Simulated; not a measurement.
# Unnamed-code run on CdS (P3m1, 4 atoms in the cell): self-consistent single point

Method: PBEsol, PAW files made with PBE (plane waves; the unnamed code).

Input:

Input for the unnamed code:
```yaml
# CdS
crystal:
  lattice:
    - [2.076210, -3.596101, 0.000000]
    - [2.076210, 3.596101, 0.000000]
    - [0.000000, 0.000000, 6.740160]
  atoms:
    - { symbol: Cd, position: [0.666667, 0.333333, 0.507418] }
    - { symbol: Cd, position: [0.333333, 0.666667, 0.000000] }
    - { symbol: S, position: [0.666667, 0.333333, 0.877000] }
    - { symbol: S, position: [0.333333, 0.666667, 0.377000] }
basis:
  ecutwfc: 420.0 eV
kpoints:
  mp_grid:
    grid: [7, 7, 4]
hamiltonian:
  xc: pbesol
  pseudopotentials:
    paw: { folder: ./paw }
    kind: paw
scf:
  occupations:
    method: fermi_dirac
    width: 0.02 eV
output:
  forces: true
  eigenvalues: true
  stress: true
```

Output (repeated stretches shortened):

```
WARN the atoms were moved onto the symmetric positions of the space group found under crystal.symmetry.tolerance 1.0e-5 (fractional …
WARN dft: RAYON_NUM_THREADS=1 ignored (pool sized by the plan → 1); use --threads N
Pseudopotentials: kind: paw
Pseudopotential: Cd, paw, valence charge 20
Pseudopotential: S, paw, valence charge 6
Crystal: 4 atoms, lattice volume = 100.648 Å³
Basis set: ecut = 420 eV, 1973 PW (Γ), exchange–correlation on 60×60×96 points (8 copies of the dense FFT grid, shifted against one another)
Bands: 32, of which v1, the nominal top of the filled ones, is band 26 counted from 1 (25 counted from 0)
Symmetry: 6 space group operations
Space group: P3m1 (ITA 156), of the structure as read, at distance tolerance 4.7e-5 Å
k-points: 28 of 196 (time reversal used)
PAW frozen core: Cd, regenerated for the run's functional, and the local potential with it
PAW frozen core: S, regenerated for the run's functional, and the local potential with it
Initial density: superposition of atomic densities (chi_scale 0.1, normalization cell, long waves kept (reshape's long-wave potential 0.01 eV rms))
Initial wavefunctions: pseudopotential atomic-orbital guess
Eigensolver: davidson
Functional: x = pbesol(κ = 0.804, μ = 0.12345679012345678), c = pbesol(β = 0.046)
SCF iter   1: F=—  HF=-18140.680339 eV  |F-HF|=—  |Δ(HF+E_count)|=         —  Δρ=2.54e-2  dr2=5.02e-1  ethr=3.10e-3  ⟨swp⟩=7.2  Hψ=3984  notcnv=0
all-band conjugate gradients solve this SCF's bands
preconditioner: auto → Resta (q_TF=auto, 2.444 Å⁻¹)
SCF iter   2: F=—  HF=-18140.580707 eV  |F-HF|=—  |Δ(HF+E_count)|=   9.96e-2  Δρ=1.28e-2  dr2=1.29e-1  ethr=9.65e-4  ⟨swp⟩=2.9  Hψ=1631  notcnv=0  defer=48
SCF iter   3: F=—  HF=-18140.568451 eV  |F-HF|=—  |Δ(HF+E_count)|=   1.23e-2  Δρ=4.03e-3  dr2=1.51e-2  ethr=2.49e-4  ⟨swp⟩=2.0  Hψ=1071  notcnv=0  defer=48
SCF iter   4: F=—  HF=-18140.568529 eV  |F-HF|=—  |Δ(HF+E_count)|=   7.89e-5  Δρ=8.50e-4  dr2=9.28e-4  ethr=2.90e-5  ⟨swp⟩=2.1  Hψ=1406  notcnv=0  defer=48
SCF iter   5: F=—  HF=-18140.569437 eV  |F-HF|=—  |Δ(HF+E_count)|=   9.08e-4  Δρ=3.33e-4  dr2=1.69e-4  ethr=1.78e-6  ⟨swp⟩=2.7  Hψ=1375  notcnv=0  defer=48
SCF iter   6: F=—  HF=-18140.569716 eV  |F-HF|=—  |Δ(HF+E_count)|=   2.79e-4  Δρ=7.80e-5  dr2=6.34e-6  ethr=3.25e-7  ⟨swp⟩=2.0  Hψ=1423  notcnv=0  defer=48
SCF iter   7: F=—  HF=-18140.569739 eV  |F-HF|=—  |Δ(HF+E_count)|=   2.31e-5  Δρ=2.60e-5  dr2=7.77e-7  ethr=1.22e-8  ⟨swp⟩=2.0  Hψ=1467  notcnv=0  defer=48
SCF iter   8: F=—  HF=-18140.569740 eV  |F-HF|=—  |Δ(HF+E_count)|=   5.40e-7  Δρ=1.09e-5  dr2=1.17e-7  ethr=1.92e-10  ⟨swp⟩=11.2  Hψ=4608  notcnv=0
SCF iter   9: F=-18140.569740 eV  HF=-18140.569740 eV  |F-HF|=1.03e-8  |Δ(HF+E_count)|=   7.67e-8  Δρ=2.95e-6  dr2=1.18e-8  ethr=1.92e-10  ⟨swp⟩=5.8  Hψ=3319  notcnv=0
SCF 1 converged in 9 iterations: F = -18140.569740 eV  dr2 = 1.18e-8
SCF converged after 9 iterations
Free energy (F): -18140.569740 eV
Harris-Foulkes:  -18140.569740 eV  (|F-HF|=1.03e-8)
Internal energy: -18140.569740 eV  (E = F + TS)
E sigma→0 (E₀):  -18140.569740 eV
Fermi energy:    7.137009 eV
--- Per-component energies (eV) ---
  E_band       = -1026.415591
  E_kinetic    = 1090.804401
  E_local      = -8133.331855  (includes V_loc(G=0)·N_el)
  E_nonlocal   = 315.525529
  E_hartree    = 3694.004855
  E_xc         = -486.367400
  E_vxc        = -555.651901  (∫ρ·V_xc dr)
  E_paw        = -9243.479751  (= ΣΔE_a)
  E_vpaw       = -1131.771842  (= ΣTr[D̂ρ^β])
  E_aug_tail   = 0.000672  (compensation charges beyond the density's cutoff)
  E_ewald      = -5378.534010
  E_core_change = 0.807820  (= ΣΔE_core)
  E_smearing   = -0.000000  (= −TS)
  E_closure    = 0.000000  (closes the sum)
  Σ components = -18140.569740   (vs F -18140.569740, Δ=0.00e0)
--- Forces (eV/Å), atoms counted from 1 ---
  atom   1  Cd    -0.00000000     0.00000000    -0.33935643
  atom   2  Cd     0.00000000    -0.00000000     0.07855530
  atom   3  S      0.00000000     0.00000000     0.19855891
  atom   4  S      0.00000000    -0.00000000     0.06222537
  max |Σ_I F_I| component: 1.69e-5 eV/Å
--- Stress (GPa, compression-positive) ---
       -1.368116       0.000000       0.000000
        0.000000      -1.368116       0.000000
        0.000000       0.000000      -0.355864
  P = ⅓ Tr σ = -1.0307 GPa (-10.307 kbar)
  The stress holds the Pulay correction. Without it, at fixed plane waves, as pw.x and ABINIT print it: P = -1.0518 GPa
--- Band table (eV; the first three rows and the last of 28) ---
  k-point 0: bands = ["-94.6023", "-94.5355", "-55.7000", "-55.7000", "-55.6969", "-55.6336", "-55.6313", "-55.6313", "-5.7162", "-5.2325", "-1.0740", "-1.0595", "-1.0595", "-0.9223", "-0.9223", "-0.6473", "-0.6473", "-0.5385", "-0.5385", "-0.2170", [...]
  k-point 1: bands = ["-94.6023", "-94.5355", "-55.7000", "-55.7000", "-55.6969", "-55.6336", "-55.6313", "-55.6313", "-5.6582", "-5.2867", "-1.0551", "-1.0551", "-1.0303", "-0.9342", "-0.9342", "-0.6335", "-0.6335", "-0.5459", "-0.5459", "-0.4904", [...]
  k-point 2: bands = ["-94.6023", "-94.5355", "-55.7000", "-55.7000", "-55.6969", "-55.6336", "-55.6313", "-55.6313", "-5.5714", "-5.3699", "-1.0494", "-1.0494", "-0.9471", "-0.9471", "-0.8826", "-0.8191", "-0.6160", "-0.6160", "-0.5570", "-0.5570", [...]
  k-point 27: bands = ["-94.6023", "-94.5355", "-55.7004", "-55.7003", "-55.6969", "-55.6336", "-55.6317", "-55.6316", "-5.2717", "-5.0731", "-0.9044", "-0.8800", "-0.8776", "-0.8105", "-0.6737", "-0.6607", "-0.6056", "-0.5670", "-0.1125", [...]
```

The run converged in 9 iterations.

The starting cell has typed, rounded lattice constants, without a prior relaxation at this level. Its lattice was rescaled by up to half a per cent. One atom was moved a little off its site on purpose. The unnamed code's pressure includes its estimate of the finite-basis (Pulay) stress.
